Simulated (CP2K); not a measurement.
CP2K run on Sn (P-1, 2 atoms in the cell): self-consistent single point.

Computed with PBE, GPW, DZVP-MOLOPT-SR-GTH basis, GTH-PBE potentials (GTH_POTENTIALS) run with CP2K.

The change in words: atoms moved at random. Reference geometry:
```
Sn
1.0
    4.58842     0.00000     0.00000
    2.29421     3.97369     0.00000
    2.29421     1.32456     3.74643
Sn
2
Cartesian
  0.00000   0.00000   0.00000
  2.29421   1.32456   0.93661
```

Reference input (self-consistent single point, DFT PBE, GPW, DZVP-MOLOPT-SR-GTH basis, GTH-PBE potentials (GTH_POTENTIALS)): CUTOFF = 400 Ry; REL_CUTOFF = 60 Ry; SMEAR/METHOD = FERMI_DIRAC; ELECTRONIC_TEMPERATURE = 580.23 K; KPOINTS/SCHEME = MONKHORST-PACK 9 9 9; XC_FUNCTIONAL = PBE; Sn/BASIS_SET = DZVP-MOLOPT-SR-GTH; Sn/POTENTIAL = GTH-PBE-q4; METHOD = GPW; EPS_DEFAULT = 1e-10; NGRIDS = 4; SCF_GUESS = ATOMIC. This run's input differs from it in these lines:

```diff
@@ -69,4 +69,4 @@
       SCALED
-      Sn       0.00000000     0.00000000     0.00000000
-      Sn       0.25000000     0.25000000     0.25000000
+      Sn      -0.00413500     0.00736800    -0.00022200
+      Sn       0.25413500     0.24263200     0.25022200
     &END COORD
```

Output (repeated stretches shortened):

```
 SCF WAVEFUNCTION OPTIMIZATION

  Step     Update method      Time    Convergence         Total energy    Change
     1 NoMix/Diag. 0.40E+00      -     0.54737489        -7.0276342437 -7.03E+00
     2 Broy./Diag. 0.40E+00      -     0.00468575        -6.9862964153  4.13E-02
     3 Broy./Diag. 0.40E+00      -     0.00707701        -6.9682681149  1.80E-02
     4 Broy./Diag. 0.40E+00      -     0.00043348        -6.9806721337 -1.24E-02
     5 Broy./Diag. 0.40E+00      -     0.00050508        -6.9815478667 -8.76E-04
     6 Broy./Diag. 0.40E+00      -     0.00003702        -6.9817959479 -2.48E-04
     7 Broy./Diag. 0.40E+00      -     0.00000489        -6.9818842386 -8.83E-05
     8 Broy./Diag. 0.40E+00      -     0.00000227        -6.9819221864 -3.79E-05
     9 Broy./Diag. 0.40E+00      -     0.00000008        -6.9819264647 -4.28E-06
  *** SCF run converged in     9 steps ***

  Overlap energy of the core charge distribution:               0.00000000718414
  Self energy of the core charge distribution:                -14.92071625911422
  Core Hamiltonian energy:                                      3.22670297882158
  Hartree energy:                                               6.79343761943603
  Exchange-correlation energy:                                 -2.08128564495973
  Electronic entropic energy:                                  -0.00006516611885
  Fermi energy:                                                 0.12382752940934

  Total energy:                                                -6.98192646470685
  Total energy (extrapolated to T->0):                         -6.98189388164743

                     Mulliken Population Analysis

   [... lines left out ...]

 STRESS| Analytical stress tensor [bar]
 STRESS|                        x                   y                   z
 STRESS|      x        4.69592815509E+04  -9.84464850201E+02  -7.33109970981E+02
 STRESS|      y       -9.84464850201E+02   2.62510544537E+04   7.15310572297E+03
 STRESS|      z       -7.33109970981E+02   7.15310572297E+03   3.67160474684E+04
 STRESS| 1/3 Trace                                             3.66421278244E+04
```

The run converged in 9 iterations. Against the reference run the free energy goes up by 6.6 meV/atom, the pressure stays near 3.66 GPa while the xx stress (positive for compression) goes from 3.59 to 4.70 GPa and the largest force goes from 0.000 to 0.440 eV/Å.

The starting cell has typed, rounded lattice constants, without a prior relaxation at this level. For this run, on top of that: atoms moved at random. Values carry the incompleteness of an atom-centred basis. With a pressure of about 4 GPa the cell is away from its equilibrium volume at this level.

Cost on one core of a shared machine: roughly 30 s.
